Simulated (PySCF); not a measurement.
Chain-length series, n-germane fluoro/fluoro (end groups after the name). All species are isolated molecules in the gas phase. One relaxed conformer stands for each flexible species; it need not be the lowest. Strings in code marks are SMILES.

Method: PBE0-D3(BJ)/def2-TZVP // PBE-D3(BJ)/def2-SVP (PySCF). All candidates: neutral, multiplicity 1. Excitations are Tamm–Dancoff values on a coarser integration grid. The basis has no diffuse functions, so Rydberg states are missing or too high.

The T1 excitation (TDA) is 5.01 eV. The brightest of the four lowest singlets (TDA) is 5.82 eV and the HOMO–LUMO gap is 6.85 eV.

Identify which member has these values.
A) `[F][GeH2][GeH2][GeH2][F]` (F–Ge–Ge–Ge torsion 178°, Ge–Ge–Ge–F torsion 178°)
B) `[F][GeH2][GeH2][GeH2][GeH2][GeH2][F]`
C) `[F][GeH2][GeH2][GeH2][GeH2][GeH2][GeH2][F]`
D) `[F][GeH2][GeH2][GeH2][GeH2][GeH2][GeH2][GeH2][F]`

A, `[F][GeH2][GeH2][GeH2][F]` (F–Ge–Ge–Ge torsion 178°, Ge–Ge–Ge–F torsion 178°). The others give `[F][GeH2][GeH2][GeH2][GeH2][GeH2][GeH2][F]`: 4.45 eV, 5.30 eV, 5.92 eV; `[F][GeH2][GeH2][GeH2][GeH2][GeH2][GeH2][GeH2][F]`: 4.35 eV, 5.15 eV, 5.74 eV; `[F][GeH2][GeH2][GeH2][GeH2][GeH2][F]`: 4.60 eV, 5.49 eV, 6.18 eV
